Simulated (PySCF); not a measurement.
Excitations are Tamm–Dancoff values on a coarser integration grid. The basis has no diffuse functions, so Rydberg states are missing or too high.

Cartesian coordinates (Å):
```xyz
10

C     -1.3487    -0.1053    -0.5416
C     -0.1651    -0.1997     0.3314
O     -0.0595    -0.6839     1.4362
C      1.2154     0.3754    -0.1291
O      2.1080     0.2174     0.7189
H     -2.2150    -0.5540    -0.0612
H     -1.5444     0.9482    -0.7785
H     -1.1387    -0.6037    -1.4965
H      1.4776     0.8755    -1.0619
H      1.6394    -0.2677     1.5007
```
Charge +1, spin multiplicity 1.

Question: Predict the total energy, S1–T1 gap (TDA) and HOMO–LUMO gap from TPSSh-D3(BJ)/def2-TZVP run with PySCF.

Answer: 
The total energy comes out as -267.5681 Ha, the S1–T1 gap (TDA) comes out as 0.54 eV and the HOMO–LUMO gap is 3.50 eV.
